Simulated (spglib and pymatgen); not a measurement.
# CrB4: one structure

CrB$_{4}$: orthorhombic, a = 4.7064 Å, b = 5.4472 Å, c = 2.8457 Å, α = 90.00°, β = 90.00°, γ = 90.00°.

Question: Give the spacings of the planes (-1 3 2) and (3 2 -1) and the angle between them.

Answer: d(-1 3 2) = 1.090 Å, d(3 2 -1) = 1.227 Å, angle between normals 103.9°; both lie in the zone [-7 5 -11].

Question: Give the spacings of the planes (013) and (311) and the angle between them.

Answer: d(013) = 0.934 Å, d(311) = 1.332 Å, angle between normals 59.8°; both lie in the zone [-2 9 -3].

Question: Compute d for (3 3 -1) and (-2 3 -1) and their interplanar angle.

Answer: d(3 3 -1) = 1.096 Å, d(-2 3 -1) = 1.283 Å, angle between normals 77.3°; both lie in the zone [013].

Structure: Materials Project mp-1078278, relaxed with DFT. Worked out with spglib and pymatgen to 0.01 Å.
